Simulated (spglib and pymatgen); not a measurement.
# W$_{3}$(Se$_{2}$S)$_{2}$ structure problem

```yaml
crystal:
  lattice:
    - [3.27518, 0.00000, 0.00000]
    - [-1.63759, 2.83639, 0.00000]
    - [0.00000, 0.00000, 30.26800]
  atoms:
    - { symbol: W, position: [0.00000, 0.00000, 0.11560] }
    - { symbol: W, position: [0.00000, 0.00000, 0.57830] }
    - { symbol: W, position: [0.33333, 0.66667, 0.34700] }
    - { symbol: Se, position: [0.00000, 0.00000, 0.40310] }
    - { symbol: Se, position: [0.33333, 0.66667, 0.52210] }
    - { symbol: Se, position: [0.33333, 0.66667, 0.63450] }
    - { symbol: Se, position: [0.00000, 0.00000, 0.29080] }
    - { symbol: S, position: [0.33333, 0.66667, 0.06460] }
    - { symbol: S, position: [0.33333, 0.66667, 0.16670] }
```

Write the same structure as an XYZ file.


```xyz
9
Lattice="3.2752 0.0000 0.0000 -1.6376 2.8364 0.0000 0.0000 0.0000 30.2680" Properties=species:S:1:pos:R:3 pbc="T T T"
W      0.0000     0.0000     3.4990
W      0.0000     0.0000    17.5040
W      0.0000     1.8909    10.5030
Se     0.0000     0.0000    12.2010
Se     0.0000     1.8909    15.8029
Se     0.0000     1.8909    19.2050
Se     0.0000     0.0000     8.8019
S      0.0000     1.8909     1.9553
S      0.0000     1.8909     5.0457
```

The structure is the DFT-relaxed one (GGA, GGA+U or r2SCAN) of Materials Project entry mp-1025599. (spglib and pymatgen; tolerance 0.01 Å.)
